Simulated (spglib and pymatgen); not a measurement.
**SmSnAu in P6₃mc**

```cif
data_Au2Sm2Sn2
_chemical_formula_sum 'Sm2 Sn2 Au2'
_space_group_name_H-M_alt 'P63mc'
_space_group_IT_number 186
_space_group_name_Hall 'P 6c -2c'
_cell_length_a 4.71823
_cell_length_b 4.71823
_cell_length_c 7.58518
_cell_angle_alpha 90.000
_cell_angle_beta 90.000
_cell_angle_gamma 120.000
loop_
_atom_site_label
_atom_site_type_symbol
_atom_site_symmetry_multiplicity
_atom_site_Wyckoff_symbol
_atom_site_fract_x
_atom_site_fract_y
_atom_site_fract_z
_atom_site_occupancy
Sm1 Sm 2 a 0.00000 0.00000 0.47415 1
Sn1 Sn 2 b 0.66667 0.33333 0.19927 1
Au1 Au 2 b 0.33333 0.66667 0.29658 1
```

Question: Describe the stacking of atomic layers parallel to (110) and the surface mesh of an ideal cut.

Answer: Surface mesh 7.585 Å × 8.172 Å, angle 90.0°, area 61.99 Å². The stacking repeats (up to a lateral shift) every 2.359 Å. Layers (atoms within 0.1 Å grouped), per mesh:

```
layer  height (Å)        atoms  gap to next (Å)
-----  ----------  -----------  ---------------
1            0.00  Sm2 Au2 Sn2             2.36
```

Structure: Materials Project mp-4304, relaxed with DFT. Worked out with spglib and pymatgen to 0.01 Å.
